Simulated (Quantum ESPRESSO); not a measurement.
Field gradients of SiO₂ from a PBE PAW density (pw.x of a modified build of Quantum ESPRESSO, JTH datasets) with the all-electron reconstruction of Petrilli and co-workers. The input of pw.x:

```
&CONTROL
  calculation = 'scf'
  prefix = 'x'
  pseudo_dir = './pseudo'
  outdir = './out'
  tprnfor = .true.
/
&SYSTEM
  ibrav = 0
  nat = 12
  ntyp = 2
  ecutwfc = 45
  ecutrho = 180
  occupations = 'fixed'
  nbnd = 36
/
&ELECTRONS
  conv_thr = 1e-11
/
ATOMIC_SPECIES
Si 28.085 Si.GGA_PBE-JTH.UPF
O 15.999 O.GGA_PBE-JTH.UPF
CELL_PARAMETERS angstrom
   -2.623335000000     4.776755000000     4.441675000000
    2.623335000000    -4.776755000000     4.441675000000
    2.623335000000     4.776755000000    -4.441675000000
ATOMIC_POSITIONS crystal
Si     0.929540000000     0.844940000000     0.084600000000
Si     0.070460000000     0.155060000000     0.915400000000
Si     0.260340000000     0.844940000000     0.415400000000
Si     0.739660000000     0.155060000000     0.584600000000
O      0.130690000000     0.880690000000     0.250000000000
O      0.869310000000     0.119310000000     0.750000000000
O      0.793180000000     0.500000000000     0.793180000000
O      0.206820000000     0.500000000000     0.206820000000
O      0.206820000000     0.000000000000     0.706820000000
O      0.793180000000     0.000000000000     0.293180000000
O      0.000000000000     0.000000000000     0.000000000000
O      0.500000000000     0.000000000000     0.500000000000
K_POINTS automatic
5 5 5 0 0 0
```
The cell comes from the Materials Project (a computed structure). It is SiO2 in Imma; whether this form has been observed was not checked. Stability against distortions was not tested. Forces on the atoms reach 0.19 eV/Å at this level.

Vzz is the sum of three terms, each taken along its main axis: the smooth valence density, the ions (nucleus and frozen core) with the augmentation charges of all other spheres, and the all-electron minus smooth density in the atom's own sphere. The split hangs on the datasets.  Cores are frozen. Against all-electron runs on small test molecules, this scheme's |Vzz| missed by −6 % on Si, −2 to +6 % on O.

```json
[
 {"site": "Si (atoms 1, 2, 3, 4)", "smooth valence density": "0.098", "ions and other spheres": "-0.087", "own sphere": "(withheld)", "Vzz (a.u.)": "(withheld)"},
 {"site": "O1 (atoms 5, 6)", "smooth valence density": "-0.469", "ions and other spheres": "0.724", "own sphere": "(withheld)", "Vzz (a.u.)": "(withheld)"},
 {"site": "O2 (atoms 7, 8, 9, 10)", "smooth valence density": "-0.492", "ions and other spheres": "0.745", "own sphere": "(withheld)", "Vzz (a.u.)": "(withheld)"},
 {"site": "O3 (atoms 11, 12)", "smooth valence density": "-0.618", "ions and other spheres": "0.894", "own sphere": "(withheld)", "Vzz (a.u.)": "(withheld)"}
]
```

Q: Complete the blanks.

A: 
- Si (atoms 1, 2, 3, 4), own sphere: 0.070
- Si (atoms 1, 2, 3, 4), Vzz (a.u.): 0.082
- O1 (atoms 5, 6), own sphere: 0.713
- O1 (atoms 5, 6), Vzz (a.u.): 0.968
- O2 (atoms 7, 8, 9, 10), own sphere: 0.708
- O2 (atoms 7, 8, 9, 10), Vzz (a.u.): 0.961
- O3 (atoms 11, 12), own sphere: 0.755
- O3 (atoms 11, 12), Vzz (a.u.): 1.031
